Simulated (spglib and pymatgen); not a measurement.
# La2CdRh2 structure problem

Consider the following.

```xyz
10
Lattice="7.7656 0.0000 0.0000 0.0000 7.7656 0.0000 0.0000 0.0000 3.8747" Properties=species:S:1:pos:R:3 pbc="T T T"
La     5.1724     6.4761     1.9373
La     2.5932     1.2896     1.9373
La     1.2896     5.1724     1.9373
La     6.4761     2.5932     1.9373
Cd     0.0000     0.0000     0.0000
Cd     3.8828     3.8828     0.0000
Rh     2.7964     6.6792     0.0000
Rh     4.9692     1.0864     0.0000
Rh     1.0864     2.7964     0.0000
Rh     6.6792     4.9692     0.0000
```

Question: Determine the space group and list the independent atoms.

Answer: Tetragonal, point group 4/mmm, Pearson symbol tP10; the primitive cell holds 10 atoms. Sites, in one of the equivalent choices of origin:

Space group P4/mbm (No. 127); a = b = 7.766 Å, c = 3.875 Å, α = β = γ = 90.00°

| atom | site | symmetry | x | y | z |
|---|---|---|---|---|---|
| La | 4h | m.2m | 0.3339 | 0.1661 | 0.5000 |
| Cd | 2a | 4/m.. | 0.0000 | 0.0000 | 0.0000 |
| Rh | 4g | m.2m | 0.1399 | 0.3601 | 0.0000 |

Structure: Materials Project mp-13429, relaxed with DFT. By spglib and pymatgen, symprec 0.01 Å.
